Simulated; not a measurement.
**What a tighter setting buys: kpoints.mp_grid.grid, LaN (P1, 4 atoms in the cell)**

```xyz
4
Lattice="4.4585 0.0000 0.0000 0.0000 4.4585 0.0000 0.0000 0.0000 3.7561" Properties=species:S:1:pos:R:3 pbc="T T T"
La     2.2448    -0.0345     0.9958
La    -0.0009     2.2330     2.7532
N      2.2138     2.2744     0.0284
N      0.0008    -0.0144    -0.0212
```

Method of the run: HSE06, default PAW files made with PBE (plane waves).

Base settings: basis.ecutwfc = 420 eV; kpoints.mp_grid.grid = 4 4 5; hamiltonian.xc = hse06; hamiltonian.pseudopotentials = {kind: paw} (the program's default PAW files); scf.occupations.method = gaussian; scf.occupations.width = 0.01 eV.

Misses are taken against the tightest run, 5 5 6, which need not be fully converged itself. The energy is the free energy per atom.

Core times come from one kind of shared machine and are given to one figure; runs under 30 s give none.

The starting cell comes from a database of computed structures (which also holds hypothetical and non-ambient phases and stackings), without a prior relaxation at this level. Its atoms were displaced at random from the sites of space group no. 129.

The runs (kpoints.mp_grid.grid): 3 3 3 | 3 3 4 | 4 4 4 | 4 4 5 | 5 5 6.

Q: Which is the coarsest setting among those run that, with all tighter ones, holds the energy within 10 meV/atom of the reference, and what does it save?

A: 4 4 4, off by 0.87 meV/atom; its saving against the reference is no more than about a factor of 2 in time.

Q: What does the step from 3 3 3 to 4 4 5 buy?

A: It takes the miss in the energy from 19 to 1.3 meV/atom, for roughly 3 times the time.

| kpoints.mp_grid.grid | energy less reference (meV/atom) | largest difference in the force on any atom (eV/Å) | core time / reference (rough) |
|---|---|---|---|
| 3 3 3 | 18.73 | 0.047 | 0.2 |
| 3 3 4 | 16.80 | 0.056 | 0.2 |
| 4 4 4 | -0.87 | 0.016 | 0.5 |
| 4 4 5 | -1.28 | 0.016 | 0.5 |
| 5 5 6 | 0.00 | 0.000 | 1 |

Keys are those of the program.
